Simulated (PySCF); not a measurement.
Gas-phase reaction: AlF2 + FO + 2 AlO → 3 AlOF

Computed with PySCF (xtb for GFN2) and rigid-rotor harmonic-oscillator thermochemistry at 1 bar. Table values come from the NASA 1993 polynomials. After a fit of one offset per element over all species, the range-separated, M06-2X, PBE0/def2-QZVP and CCSD(T)/def2-TZVPP enthalpies, where run, lie to one side of the table for AlF2 (+60 kJ/mol), AlOF (+153 kJ/mol): a fault of the table's entry, another state or a shared error of the levels is possible; this was not checked at source. † marks an energy on the PBE0/def2-TZVP geometry and frequencies; other levels use their own. Open shells (unrestricted): AlF2 (multiplicity 2), FO (multiplicity 2), AlO (multiplicity 2); the rest are closed-shell singlets. GFN2 has no spin-polarisation term. Spin-orbit splitting is ignored; it lowers the true energy and changes the entropy of FO. For this reaction the table lies outside the span of B3LYP, M06-2X, PBE0, r2SCAN, ωB97M-V, ωB97X-V in their largest bases here; which side is off was not settled. The table's entry may be an old estimate for AlF2, FO, AlO, AlOF (not checked at source).

| level | ΔH°(298 K), kJ |
|---|---|
| table | -1292.9 |
| BLYP/def2-TZVP† | -828.1 |
| GFN2-xTB | -1183.1 |
| M06-2X/def2-TZVP† | ___ |
| PBE0/def2-QZVP† | -827.5 |
| PBE0/def2-SVP† | ___ |
| LDA/def2-TZVP† | ___ |
| ωB97M-V/def2-TZVP† | ___ |

Problem. Fill in the missing entries.

Solution. 
- M06-2X/def2-TZVP†, ΔH°(298 K), kJ: -860.7
- PBE0/def2-SVP†, ΔH°(298 K), kJ: -796.1
- LDA/def2-TZVP†, ΔH°(298 K), kJ: -894.3
- ωB97M-V/def2-TZVP†, ΔH°(298 K), kJ: -884.9
